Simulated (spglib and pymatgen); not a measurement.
Space group Pnma (No. 62); a = 12.174 Å, b = 9.278 Å, c = 8.374 Å, α = β = γ = 90.00°

```csv
atom,site,symmetry,x,y,z
K,8d,1,0.3157,0.0176,0.1301
Sn,4c,.m.,0.4900,0.2500,0.4917
H,4c,.m.,0.0401,0.2500,0.4226
H,4c,.m.,0.0446,0.7500,0.4375
Cl,4c,.m.,0.1928,0.2500,0.8940
Cl,8d,1,0.0572,0.5533,0.2057
Cl,4c,.m.,0.2350,0.2500,0.3990
O,4c,.m.,0.4606,0.2500,0.0540
```

Decompose the zone-centre vibrations into irreducible representations and say which are IR or Raman active.

Point group mmm, 40 atoms in the primitive cell, 120 modes. Γ = 18Ag + 12B1g + 18B2g + 12B3g + 12Au + 18B1u + 12B2u + 18B3u. Acoustic: B1u + B2u + B3u. IR active: 17B1u + 11B2u + 17B3u. Raman active: 18Ag + 12B1g + 18B2g + 12B3g. Silent: 12Au. (Labels as in phonopy's character tables, standard setting.)

The structure is the DFT-relaxed one (GGA, GGA+U or r2SCAN) of Materials Project entry mp-1202709. Analysis: spglib and pymatgen, 0.01 Å.
